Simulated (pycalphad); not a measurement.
CALPHAD calculation (pycalphad, COST 507 light-alloy database (1999)), 1 atm. These are 1990s assessments: newer ones move some temperatures and phases. Diffusion is slow at the low end, where real alloys seldom reach equilibrium.

Molar enthalpy of Al-9.83Mn-1.1Fe (at.%) in equilibrium (SER reference):

```csv
T (K),H (kJ/mol),phases
1850,52.76,LIQUID
1775,50.24,LIQUID
1700,47.73,LIQUID
1625,45.22,LIQUID
1550,42.71,LIQUID
1475,40.21,LIQUID
1400,37.72,LIQUID
1325,35.24,LIQUID
1250,32.77,LIQUID
1200,31.13,LIQUID
1175,30.31,LIQUID
1100,21.21,LIQUID + AL4MN
1025,16.65,LIQUID + AL4MN
950,7.95,AL6MN + LIQUID
925,4.25,AL6MN + FCC_A1
900,3.38,AL6MN + FCC_A1
875,2.54,AL6MN + FCC_A1
800,0.10,AL6MN + FCC_A1
725,-2.21,AL6MN + FCC_A1
650,-4.43,AL6MN + FCC_A1
575,-6.58,AL6MN + FCC_A1
500,-8.66,AL6MN + FCC_A1
```

Cooling from 1175 K to 925 K, across the freezing range, releases 26.1 kJ/mol, or 867 J/g. The slope is 33 J/(mol K) in the liquid and 35 J/(mol K) just below the solidus, where it includes any heat of precipitation. Liquidus 1171 K, solidus 931 K. Changes were sought between steps of 25 K, so a narrower field can be missed.

Database names, with the compositions (at.%) that they take in these runs: AL4MN: Al 80 Mn 18 Fe 1; AL6MN: Al 86 Mn 12 Fe 1. FCC_A1 is fcc.
